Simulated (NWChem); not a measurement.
Species: C₄H₂ClF; SMILES C#C/C=C(\F)Cl

```xyz
8

C      0.0583     3.1548     0.0000
C      0.3507     1.9803     0.0000
C      0.7475     0.6202     0.0000
C     -0.1279    -0.3947     0.0000
F     -1.4434    -0.2188     0.0000
Cl     0.3204    -2.0662     0.0000
H     -0.2193     4.1841     0.0000
H      1.8056     0.3785     0.0000
```
Atoms are numbered in this order, from 1.

All runs: NWChem. Pople sets run with spherical d functions. All runs use the structure optimised with B3LYP/6-31G* (spherical d). GIAO values for the isolated, static molecule; σ is the absolute isotropic shielding, δ = σ(reference) − σ with the isolated reference molecule computed at the same levels (13C: tetramethylsilane, 19F: trichlorofluoromethane, 1H: tetramethylsilane).

```tsv
level	δ C1 (ppm)	δ C2 (ppm)	δ C3 (ppm)	δ C4 (ppm)	δ F5 (ppm)	σ Cl6 (ppm)	δ H8 (ppm)
LDA (Slater exchange, VWN5)/pcSseg-1	99.8	84.3	94.9	179.3	-71.4	597.3	5.02
PBE0/pcSseg-1	95.4	76.5	94.5	173.9	-59.0	648.8	4.99
B3LYP/6-31G*	80.4	64.4	85.6	160.6	-56.5	680.7	4.53
BHandHLYP/pcSseg-1	96.2	72.9	97.3	176.1	-55.1	668.7	5.02
```
